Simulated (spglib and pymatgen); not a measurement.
**MgAu₃ in Pm-3m**

```cif
data_Au3Mg
_chemical_formula_sum 'Mg1 Au3'
_space_group_name_H-M_alt 'Pm-3m'
_space_group_IT_number 221
_space_group_name_Hall '-P 4 2 3'
_cell_length_a 4.10653
_cell_length_b 4.10653
_cell_length_c 4.10653
_cell_angle_alpha 90.000
_cell_angle_beta 90.000
_cell_angle_gamma 90.000
loop_
_atom_site_label
_atom_site_type_symbol
_atom_site_symmetry_multiplicity
_atom_site_Wyckoff_symbol
_atom_site_fract_x
_atom_site_fract_y
_atom_site_fract_z
_atom_site_occupancy
Mg1 Mg 1 a 0.00000 0.00000 0.00000 1
Au1 Au 3 c 0.00000 0.50000 0.50000 1
```

### Question
Decompose the zone-centre vibrations into irreducible representations and say which are IR or Raman active.

### Answer
Point group m-3m, 4 atoms in the primitive cell, 12 modes. Γ = 3T1u + T2u. Acoustic: T1u. IR active: 2T1u. Raman active: none. Silent: T2u. (Labels as in phonopy's character tables, standard setting.)

### Question
State what symmetry allows for the dielectric, piezoelectric and elastic tensors.

### Answer
- Point group: m-3m
- Centre of inversion: yes
- Chiral (Sohncke) group: no
- Spontaneous polarisation: forbidden
- Dielectric tensor: 1 independent; non-zero ε11, ε22, ε33
- Piezoelectric tensor: all zero
- Elastic tensor: 3 independent; non-zero C11, C12, C13, C22, C23, C33, C44, C55, C66

(Cartesian frame: a along x, b in the xy plane; Voigt indices.)

The structure is the DFT-relaxed one (GGA, GGA+U or r2SCAN) of Materials Project entry mp-1185846. (spglib and pymatgen; tolerance 0.01 Å.)
